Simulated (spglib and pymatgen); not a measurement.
Simulated powder pattern, Cu Kα, λ = 1.54184 Å (kinematic, ideal powder, no thermal factors, no anomalous dispersion; the 14 strongest lines at most, above 1 %, up to 2θ = 90°):

| 2θ (°) | I/Imax (%) |
|---|---|
| 25.89 | 11 |
| 33.53 | 29 |
| 33.62 | 100 |
| 34.59 | 100 |
| 37.20 | 16 |
| 40.99 | 42 |
| 43.67 | 23 |
| 45.81 | 19 |
| 53.95 | 15 |
| 55.84 | 10 |
| 61.43 | 17 |
| 69.98 | 12 |
| 70.56 | 13 |
| 77.23 | 16 |

### Question
To which candidate does the pattern belong?
(A) TmInCu4, F-43m (No. 216), a = b = c = 7.1242 Å, α = β = γ = 90.00°
(B) TmCu4Ag, F-43m (No. 216), a = b = c = 7.0277 Å, α = β = γ = 90.00°
(C) Tm3(CuSn)4, Immm (No. 71), a = 4.4037 Å, b = 6.8832 Å, c = 14.5030 Å, α = β = γ = 90.00°
(D) TmCuSn, P6₃/mmc (No. 194), a = b = 4.4574 Å, c = 7.2786 Å, α = β = 90.00°, γ = 120.00°

### Answer
C, Tm3(CuSn)4, Immm (No. 71), a = 4.4037 Å, b = 6.8832 Å, c = 14.5030 Å, α = β = γ = 90.00°

Other candidates: TmCu4Ag, DFT-relaxed, Materials Project mp-1025116; TmInCu4, DFT-relaxed, Materials Project mp-1024957; TmCuSn, DFT-relaxed, Materials Project mp-1077167.

The structure is the DFT-relaxed one (GGA, GGA+U or r2SCAN) of Materials Project entry mp-1101786. (spglib and pymatgen; tolerance 0.01 Å.)
